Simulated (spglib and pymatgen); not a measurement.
Space group C2/m (No. 12); a = 15.401 Å, b = 11.013 Å, c = 9.635 Å, α = γ = 90.00°, β = 112.50°

```json
[
 {"atom": "Ta", "site": "8j", "symmetry": "1", "x": "0.1406", "y": "0.1619", "z": "0.2878"},
 {"atom": "Ta", "site": "4i", "symmetry": "m", "x": "0.1387", "y": "0.5000", "z": "0.2916"},
 {"atom": "Ta", "site": "4g", "symmetry": "2", "x": "0.0000", "y": "0.3031", "z": "0.0000"},
 {"atom": "Ta", "site": "2a", "symmetry": "2/m", "x": "0.0000", "y": "0.0000", "z": "0.0000"},
 {"atom": "Te", "site": "8j", "symmetry": "1", "x": "0.2089", "y": "0.1664", "z": "0.6181"},
 {"atom": "Te", "site": "4i", "symmetry": "m", "x": "0.2942", "y": "0.0000", "z": "0.3796"},
 {"atom": "Te", "site": "8j", "symmetry": "1", "x": "0.1501", "y": "0.1611", "z": "0.0153"},
 {"atom": "Te", "site": "4i", "symmetry": "m", "x": "0.0098", "y": "0.0000", "z": "0.3058"},
 {"atom": "Te", "site": "8j", "symmetry": "1", "x": "0.0109", "y": "0.3294", "z": "0.3035"},
 {"atom": "Te", "site": "4i", "symmetry": "m", "x": "0.1320", "y": "0.5000", "z": "0.0148"}
]
```

Primitive lattice vectors (Å):
```
 7.7004  -5.5066   0.0000
 7.7004   5.5066   0.0000
-3.6871   0.0000   8.9012
```

Question: Give the reciprocal lattice vectors (with 2π) and the volume of the Brillouin zone.

Answer: rows in 1/Å:
```
 0.4080  -0.5705   0.1690
 0.4080   0.5705   0.1690
 0.0000   0.0000   0.7059
```

Zone volume 0.3286 Å⁻³.

Question: Reduce the Γ-centred 4×4×4 Monkhorst–Pack mesh by symmetry and time reversal: how many points are left?

Answer: 24 of 64.

Structure: Materials Project mp-1967, relaxed with DFT. (spglib and pymatgen; tolerance 0.01 Å.)
